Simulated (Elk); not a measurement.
Worked example: self-consistent single point of Te (P3_121, 3 atoms in the cell) in Elk.

Method of the run: PBE, all-electron FP-LAPW, Elk's shipped species files, APW+lo basis with extra local orbitals (Elk).

The change in words: lattice scaled by 0.98. Reference geometry:
```xyz
3
Lattice="4.5774 0.0000 0.0000 -2.2887 3.9642 0.0000 0.0000 0.0000 5.8694" Properties=species:S:1:pos:R:3 pbc="T T T"
Te     1.1750     0.0000     1.9565
Te    -0.5875     1.0176     3.9129
Te     1.7012     2.9466     0.0000
```

Reference input (self-consistent single point, DFT, PBE, all-electron FP-LAPW, Elk's shipped species files, APW+lo basis with extra local orbitals): xctype = 20; rgkmax = 8; stype = 0; swidth = 0.00734986 Ha; ngridk = 7 7 5; tforce = true; gmaxvr = 18 1/bohr; lmaxapw = 10; lmaxo = 8; nxlo = 2; lorbcnd = true; lradstp = 2. This run's input differs from it in these lines:

```diff
@@ -52,5 +52,5 @@
 avec
-    4.5774232299   -0.0000003033    0.0000000000
-   -2.2887113522    3.9641649526    0.0000000000
-    0.0000000000    0.0000000000    5.8693800000
+    4.4858751685   -0.0000002891    0.0000000000
+   -2.2429373339    3.8848819986    0.0000000000
+    0.0000000000    0.0000000000    5.7519920000
```

Output, abridged:

```
│ Self-consistent loop started │
│ Loop number : 1 │
 total energy                :     -20406.7322872
│ Loop number : 2 │
 total energy                :     -20406.6337841
RMS change in Kohn-Sham potential (target) :   0.8303014503E-01 (  0.1000000000E-05)
Absolute change in total energy (target)   :   0.9850315315E-01 (  0.1000000000E-03)
│ Loop number : 3 │
 total energy                :     -20402.7702843
RMS change in Kohn-Sham potential (target) :   0.6182217910E-01 (  0.1000000000E-05)
Absolute change in total energy (target)   :    3.888125537     (  0.1000000000E-03)
│ Loop number : 4 │
   [... lines left out ...]
Absolute change in total energy (target)   :   0.3951664366E-03 (  0.1000000000E-03)
│ Loop number : 14 │
 total energy                :     -20390.8026604
RMS change in Kohn-Sham potential (target) :   0.2293530896E-07 (  0.1000000000E-05)
Absolute change in total energy (target)   :   0.1065077522E-03 (  0.1000000000E-03)
│ Loop number : 15 │
 total energy                :     -20390.8026605
RMS change in Kohn-Sham potential (target) :   0.8996901810E-08 (  0.1000000000E-05)
Absolute change in total energy (target)   :   0.2660012251E-04 (  0.1000000000E-03)
Convergence targets achieved

│ Loop number : 16 │

Energies :
 Fermi                       :     0.235780047217
 total energy                :     -20390.8026617

Density of states at Fermi energy :   0.2820545184
 (states/Hartree/unit cell)

Estimated indirect band gap :   0.2717053652E-01
 from k-point     41 to k-point     30
Estimated direct band gap   :   0.3643730477E-01
 at k-point     41

Charges :
 core                        :    108.0000000
 valence                     :    48.00000000
 interstitial                :    7.193101685
 muffin-tins (core leakage)
  species :    1 (Te)
   atom    1                 :    49.60229944     (  0.7122791058E-03)
   atom    2                 :    49.60229944     (  0.7122791058E-03)
   atom    3                 :    49.60229944     (  0.7122791058E-03)
   [... lines left out ...]
   total force               :    -0.00669424    0.01159476    0.00000000
   total magnitude           :     0.01338847
  atom :    3
   Hellmann-Feynman          :    -0.18427243   -0.31916917    0.00000000
   IBS                       :     0.17757820    0.30757441    0.00000000
   total force               :    -0.00669424   -0.01159476    0.00000000
   total magnitude           :     0.01338847
```

The run converged in 16 iterations. The count includes the last loop, which Elk runs after its targets are met. Against the reference run the total energy goes up by 34.4 meV/atom, the largest force goes from 0.250 to 0.688 eV/Å and the gap on the mesh goes from 0.766 to 0.739 eV.

The starting cell comes from a database of computed structures (which also holds hypothetical and non-ambient phases and stackings), without a prior relaxation at this level. Its lattice was rescaled by a random factor within 2.5 % of one. For this run, on top of that: lattice scaled by 0.98. Spin-orbit coupling is off. Values depend on the basis (sphere radii, cutoffs, local orbitals), which need not be converged.
